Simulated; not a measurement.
## Quick settings and what they miss: Tl₃Au (Pm-3m, 4 atoms in the cell)

Self-consistent single point.

```
Tl3Au
1.0
    4.73249     0.00000     0.00000
    0.00000     4.73249     0.00000
    0.00000     0.00000     4.73249
Tl Au
3 1
Direct
  0.00000   0.50000   0.50000
  0.50000   0.00000   0.50000
  0.50000   0.50000   0.00000
  0.00000   0.00000   0.00000
```

Computed with PBEsol, harder PAW files (source: dft) made with PBE (plane waves).

Base settings: basis.ecutwfc = 615 eV; kpoints.mp_grid.grid = 5 5 5; hamiltonian.xc = pbesol; hamiltonian.pseudopotentials = {kind: paw, source: dft}; scf.occupations.method = methfessel_paxton; scf.occupations.width = 0.05 eV.

Tight run (finer mesh or higher cutoff; not a proven limit): basis.ecutwfc: 615 eV → 865 eV; kpoints.mp_grid.grid: 5 5 5 → 7 7 7; scf.convergence.dr2_threshold: default (1e-07 eV) → 1e-09 eV. It gave Fermi level (on the code's own zero) 13.07 eV; pressure -2.24 GPa.

Quick runs, as changes from the base:
- A: the base itself
- B: basis.ecutwfc: 615 eV → 495 eV; kpoints.mp_grid.grid: 5 5 5 → 6 6 6; kpoints.mp_grid.shift: default → 0.5 0.5 0.5; scf.convergence.dr2_threshold: default (1e-07 eV) → 0.001 eV
- C: basis.ecutwfc: 615 eV → 370 eV; kpoints.mp_grid.grid: 5 5 5 → 6 6 6; scf.occupations.method: methfessel_paxton → fermi_dirac; scf.occupations.width: 0.05 eV → 0.2 eV; scf.convergence.dr2_threshold: default (1e-07 eV) → 0.001 eV
- D: basis.ecutwfc: 615 eV → 370 eV; kpoints.mp_grid.grid: 5 5 5 → 3 3 3; hamiltonian.xc: pbesol → lda; scf.occupations.method: methfessel_paxton → fermi_dirac; scf.occupations.width: 0.05 eV → 0.272 eV [LDA (PW92)]
- E: basis.ecutwfc: 615 eV → 430 eV; kpoints.mp_grid.grid: 5 5 5 → 4 4 4

Energies are extrapolated to zero smearing width, which holds to low order in the width alone.

Dashes: energy of D, another energy zero.

† marks runs with another functional, U, potentials or spin treatment: their distance from the tight run is not a convergence error alone.

The count of work is k-points × plane waves × bands × iterations; it is no time. 

Pressures in the table are the program's without its Pulay estimate, at a fixed set of plane waves; the tight run's value above holds the estimate.

The starting cell comes from a database of computed structures (which also holds hypothetical and non-ambient phases and stackings), without a prior relaxation at this level. Its lattice was rescaled by a random factor within 2.5 % of one. The cutoff lies below the one recommended for these files.

```csv
run,energy less tight (meV/atom),pressure less tight (GPa),count of work / tight
A,-2.4,-0.21,0.28
B,41.7,-0.16,0.14
C,310.1,-12.87,0.20
D†,–,-14.42,0.056
E,43.1,-2.72,0.15
```

Among the runs at the tight run's level, the energy misses run from 2.4 to 310.1 meV/atom.

Left out of this page: 1 run of the series outside the window shown, repeating another row's setting, or not comparable.

Keys are those of the program.
